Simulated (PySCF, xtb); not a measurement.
C₂H₄ClFSi₂, SMILES F[Si@@H](Cl)C#C[SiH3].

Geometry optimised at PBE-D3(BJ)/def2-SVP. The structure was generated by enumeration; whether it is a known compound was not checked.

Method: PySCF 2.14.0 with IEF-PCM-PBE0/def2-SVP.

The values are the electrostatic part of the solvation free energy, E(continuum) − E(gas) at the gas-phase geometry, in a cavity of scaled van der Waals radii (PySCF's table); cavitation and dispersion terms are not included. In vacuum the orbital gap is 7.24 eV. The dipole moment in vacuum is 2.18 D.

Task: Estimate the values in water (ε = 78.36), cyclohexanone (ε = 15.62), methanol (ε = 32.61). (The exact figures need the calculation; the answer reports its results.)

Result: 
| solvent | ε | ΔG(elec) (kcal/mol) | dipole (D) | gap (eV) |
|---|---|---|---|---|
| water | 78.36 | -2.1 | 2.65 | 7.27 |
| cyclohexanone | 15.62 | -2.0 | 2.62 | 7.27 |
| methanol | 32.61 | -2.1 | 2.64 | 7.27 |

For comparison, GFN2-xTB/ALPB(water) (xtb, at the GFN2-xTB geometry, all terms of that model) gives 0.4 kcal/mol.
